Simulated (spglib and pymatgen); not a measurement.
## FeI2 in P-3m1

Space group P-3m1 (No. 164); a = 4.038 Å, b = 4.038 Å, c = 7.041 Å, α = 90.00°, β = 90.00°, γ = 120.00°

| atom | site | symmetry | x | y | z |
|---|---|---|---|---|---|
| Fe | 1a | -3m. | 0.0000 | 0.0000 | 0.0000 |
| I | 2d | 3m. | 0.3333 | 0.6667 | 0.2272 |

Question: Decompose the zone-centre vibrations into irreducible representations and say which are IR or Raman active.

Answer: Point group -3m, 3 atoms in the primitive cell, 9 modes. Γ = A1g + Eg + 2A2u + 2Eu. Acoustic: A2u + Eu. IR active: A2u + Eu. Raman active: A1g + Eg. Silent: none. (Labels as in phonopy's character tables, standard setting.)

Question: State what symmetry allows for the dielectric, piezoelectric and elastic tensors.

Answer: 
```
Property                                                                                              Result
------------------------  ----------------------------------------------------------------------------------
Point group                                                                                              -3m
Centre of inversion                                                                                      yes
Chiral (Sohncke) group                                                                                    no
Spontaneous polarisation                                                                           forbidden
Dielectric tensor                                                      2 independent; non-zero ε11, ε22, ε33
Piezoelectric tensor                                                                                all zero
Elastic tensor            6 independent; non-zero C11, C12, C13, C14, C22, C23, C24, C33, C44, C55, C56, C66
```

(Cartesian frame: a along x, b in the xy plane; Voigt indices.)

Coordinates from mp-571122 of the Materials Project (computed, not measured). By spglib and pymatgen, symprec 0.01 Å.
